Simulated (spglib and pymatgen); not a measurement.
This cell was written in a non-standard basis with a shifted origin.

```
CELL_PARAMETERS angstrom
      7.49172     0.00000     3.50959
      8.12876     0.00000     0.00000
      4.06438     8.02035     0.00000
ATOMIC_POSITIONS crystal
  B  0.88112 0.26592 0.54542
  B  0.51112 0.26882 0.14662
  B  0.88112 0.66472 0.74782
  Bi 0.79872 0.59982 0.14662
  Cd 0.44912 0.39492 0.78982
  Cd 0.44912 0.03812 0.50342
  Cd 0.13152 0.79582 0.37682
  Cd 0.13152 0.02602 0.91642
  O  0.68492 0.68202 0.79462
  O  0.88382 0.74892 0.85242
  O  0.56412 0.37532 0.99562
  O  0.88382 0.45472 0.44082
  O  0.08352 0.00582 0.69242
  O  0.08352 0.55162 0.60082
  O  0.40102 0.20642 0.14662
  O  0.56412 0.22432 0.29762
  O  0.22042 0.99342 0.14662
  O  0.68492 0.33002 0.49862
```

### Question
Reduce this cell to its standard setting and name the space group.

### Answer
Monoclinic, point group m, Pearson symbol mS36; the primitive cell holds 18 atoms. Sites, in one of the equivalent choices of origin:

Space group Cm (No. 8); a = 8.1288 Å, b = 16.0407 Å, c = 3.5669 Å, α = 90.00°, β = 100.29°, γ = 90.00°

```json
[
 {"atom": "Cd", "site": "4b", "symmetry": "1", "x": "0.4166", "y": "0.3849", "z": "0.1674"},
 {"atom": "Cd", "site": "4b", "symmetry": "1", "x": "0.2934", "y": "0.1784", "z": "0.8498"},
 {"atom": "B", "site": "4b", "symmetry": "1", "x": "0.1126", "y": "0.3006", "z": "0.4178"},
 {"atom": "B", "site": "2a", "symmetry": "m", "x": "0.1791", "y": "0.0000", "z": "0.7878"},
 {"atom": "Bi", "site": "2a", "symmetry": "m", "x": "0.0605", "y": "0.5000", "z": "0.5002"},
 {"atom": "O", "site": "4b", "symmetry": "1", "x": "0.4734", "y": "0.1471", "z": "0.4151"},
 {"atom": "O", "site": "4b", "symmetry": "1", "x": "0.0968", "y": "0.2271", "z": "0.2154"},
 {"atom": "O", "site": "4b", "symmetry": "1", "x": "0.2681", "y": "0.3240", "z": "0.6140"},
 {"atom": "O", "site": "4b", "symmetry": "1", "x": "0.0951", "y": "0.0755", "z": "0.7348"},
 {"atom": "O", "site": "2a", "symmetry": "m", "x": "0.3516", "y": "0.0000", "z": "0.8979"},
 {"atom": "O", "site": "2a", "symmetry": "m", "x": "0.2452", "y": "0.5000", "z": "0.0785"}
]
```

The structure is the DFT-relaxed one (GGA, GGA+U or r2SCAN) of Materials Project entry mp-1189868. (spglib and pymatgen; tolerance 0.01 Å.)
